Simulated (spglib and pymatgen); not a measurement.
Simulated powder pattern, Cu Kα, λ = 1.54184 Å (kinematic, ideal powder, no thermal factors, no anomalous dispersion; the 14 strongest lines at most, above 1 %, up to 2θ = 90°):

| 2θ (°) | I/Imax (%) |
|---|---|
| 12.37 | 18 |
| 29.53 | 30 |
| 33.28 | 31 |
| 33.76 | 82 |
| 34.55 | 41 |
| 35.01 | 98 |
| 36.68 | 100 |
| 43.04 | 14 |
| 45.83 | 21 |
| 54.60 | 52 |
| 60.08 | 21 |
| 63.40 | 13 |
| 65.47 | 23 |
| 65.76 | 25 |

Which structure gives this pattern?
A. TmNiC2, Amm2 (No. 38), a = 3.4937 Å, b = 4.4669 Å, c = 5.9349 Å, α = β = γ = 90.00°
B. Tm5Re2C7, Cmmm (No. 65), a = 7.9197 Å, b = 14.3141 Å, c = 3.3616 Å, α = β = γ = 90.00°
C. TmRh3C, Pm-3m (No. 221), a = b = c = 4.1260 Å, α = β = γ = 90.00°
D. Er5Re2C7, Cmmm (No. 65), a = 7.9270 Å, b = 14.4051 Å, c = 3.3777 Å, α = β = γ = 90.00°

B, Tm5Re2C7, Cmmm (No. 65), a = 7.9197 Å, b = 14.3141 Å, c = 3.3616 Å, α = β = γ = 90.00°

Other candidates: Er5Re2C7, DFT-relaxed, Materials Project mp-1213155; TmNiC2, DFT-relaxed, Materials Project mp-4037; TmRh3C, DFT-relaxed, Materials Project mp-10714.

Structure: Materials Project mp-1207951, relaxed with DFT. Analysis: spglib and pymatgen, 0.01 Å.
